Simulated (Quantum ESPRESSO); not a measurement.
# Input and output of a self-consistent single point for NaF (Fm-3m, 2 atoms in the cell) (Quantum ESPRESSO)

Method of the run: PBE, SSSP 1.1.2 precision (PBE) pseudopotentials (plane waves; Quantum ESPRESSO).

Input as run:

```fortran
&control
   calculation = 'scf',
   prefix = 'scf',
   outdir = './out',
   pseudo_dir = './',
   tprnfor = .true.,
   tstress = .true.,
/
&system
   ibrav = 2,
   celldm(1) = 8.77568025,
   nat = 2,
   ntyp = 2,
   ecutwfc = 75,
   occupations = 'smearing',
   smearing = 'fermi-dirac',
   degauss = 0.000734986,
/
&electrons
   conv_thr = 1.0d-8,
/
ATOMIC_SPECIES
Na    22.9898  Na_ONCV_PBE-1.0.oncvpsp.upf
F     18.9984  F.oncvpsp.upf
ATOMIC_POSITIONS crystal
Na    0.00000000    0.00000000    0.00000000
F     0.50000000    0.50000000    0.50000000
K_POINTS automatic
9 9 9  0 0 0
```

The program printed (abridged):

```
     G-vector sticks info
     --------------------
     sticks:   dense  smooth     PW     G-vecs:    dense   smooth      PW
     Sum         805     805    241                14841    14841    2445

     bravais-lattice index     =            2
     lattice parameter (alat)  =       8.7757  a.u.
     unit-cell volume          =     168.9594 (a.u.)^3
     number of atoms/cell      =            2
     number of atomic types    =            2
     number of electrons       =        16.00
     number of Kohn-Sham states=           12
     kinetic-energy cutoff     =      75.0000  Ry
     charge density cutoff     =     300.0000  Ry
     scf convergence threshold =      1.0E-08
     mixing beta               =       0.7000
     number of iterations used =            8  plain     mixing
     Exchange-correlation= PBE
                           (   1   4   3   4   0   0   0)

     crystal axes: (cart. coord. in units of alat)
               a(1) = (  -0.500000   0.000000   0.500000 )
               a(2) = (   0.000000   0.500000   0.500000 )
               a(3) = (  -0.500000   0.500000   0.000000 )

     reciprocal axes: (cart. coord. in units 2 pi/alat)
               b(1) = ( -1.000000 -1.000000  1.000000 )
               b(2) = (  1.000000  1.000000  1.000000 )
               b(3) = ( -1.000000  1.000000 -1.000000 )

     ./Na_ONCV_PBE-1.0.oncvpsp.upf
     Pseudo is Norm-conserving, Zval =  9.0
     Using radial grid of 1992 points,  4 beta functions with:

     ./F.oncvpsp.upf
     Pseudo is Norm-conserving + core correction, Zval =  7.0
     Using radial grid of  832 points,  5 beta functions with:

     atomic species   valence    mass     pseudopotential
     Na                9.00    22.98980     Na( 1.00)
     F                 7.00    18.99840     F ( 1.00)

     48 Sym. Ops., with inversion, found

   Cartesian axes

     site n.     atom                  positions (alat units)
         1        Na     tau(   1) = (   0.0000000   0.0000000   0.0000000  )
         2        F      tau(   2) = (  -0.5000000   0.5000000   0.5000000  )

     number of k points=    35  Fermi-Dirac smearing, width (Ry)=  0.0007
                       cart. coord. in units 2pi/alat
        k(    1) = (   0.0000000   0.0000000   0.0000000), wk =   0.0027435
        k(    2) = (  -0.1111111   0.1111111  -0.1111111), wk =   0.0219479
        k(    3) = (  -0.2222222   0.2222222  -0.2222222), wk =   0.0219479
   [... 32 lines left out ...]

     Dense  grid:    14841 G-vectors     FFT dimensions: (  36,  36,  36)

     Initial potential from superposition of free atoms

     starting charge      15.9937, renormalised to      16.0000

     Self-consistent Calculation

     iteration #  1     ecut=    75.00 Ry     beta= 0.70
     Davidson diagonalization with overlap
     ethr =  1.00E-02,  avg # of iterations =  4.9

     total energy              =    -134.65310938 Ry
     estimated scf accuracy    <       0.20622195 Ry

     iteration #  2     ecut=    75.00 Ry     beta= 0.70
     Davidson diagonalization with overlap
     ethr =  1.29E-03,  avg # of iterations =  2.1

     total energy              =    -134.70393765 Ry
     estimated scf accuracy    <       0.17284600 Ry

     iteration #  3     ecut=    75.00 Ry     beta= 0.70
     Davidson diagonalization with overlap
     ethr =  1.08E-03,  avg # of iterations =  2.0

     total energy              =    -134.73991854 Ry
     estimated scf accuracy    <       0.00146000 Ry

   [... 2 blocks of this kind left out ...]

     iteration #  6     ecut=    75.00 Ry     beta= 0.70
     Davidson diagonalization with overlap
     ethr =  1.11E-08,  avg # of iterations =  2.0

     total energy              =    -134.74011172 Ry
     estimated scf accuracy    <       0.00000032 Ry

     iteration #  7     ecut=    75.00 Ry     beta= 0.70
     Davidson diagonalization with overlap
     ethr =  2.02E-09,  avg # of iterations =  2.0

     End of self-consistent calculation

          k = 0.0000 0.0000 0.0000 (  1837 PWs)   bands (ev):

   -45.8706 -17.8432 -17.7724 -17.7724 -17.7724   1.2447   1.2447   1.2447
     7.5514  20.3122  20.3122  20.3122

          k =-0.1111 0.1111-0.1111 (  1868 PWs)   bands (ev):

   -45.8693 -18.0758 -17.7738 -17.7738 -17.5251   1.0111   1.2151   1.2151
     7.9838  18.8004  20.4953  20.4953

   [... 33 blocks of this kind left out ...]

     the Fermi energy is     5.1018 ev

!    total energy              =    -134.74011177 Ry
     estimated scf accuracy    <          3.6E-09 Ry
     smearing contrib. (-TS)   =       0.00000000 Ry
     internal energy E=F+TS    =    -134.74011177 Ry

     The total energy is F=E-TS. E is the sum of the following terms:
     one-electron contribution =     -66.75620283 Ry
     hartree contribution      =      39.38710994 Ry
     xc contribution           =     -23.80616782 Ry
     ewald contribution        =     -83.56485107 Ry

     convergence has been achieved in   7 iterations

     Forces acting on atoms (cartesian axes, Ry/au):

     atom    1 type  1   force =    -0.00000000   -0.00000000    0.00000000
     atom    2 type  2   force =     0.00000000    0.00000000    0.00000000

     Total force =     0.000000     Total SCF correction =     0.000000

          total   stress  (Ry/bohr**3)                   (kbar)     P=       12.59
   0.00008562   0.00000000   0.00000000           12.59        0.00        0.00
   0.00000000   0.00008562  -0.00000000            0.00       12.59       -0.00
   0.00000000  -0.00000000   0.00008562            0.00       -0.00       12.59

   JOB DONE.
```

The run converged in 7 iterations.

The starting cell has typed, rounded lattice constants, without a prior relaxation at this level. Its lattice was rescaled by up to half a per cent.
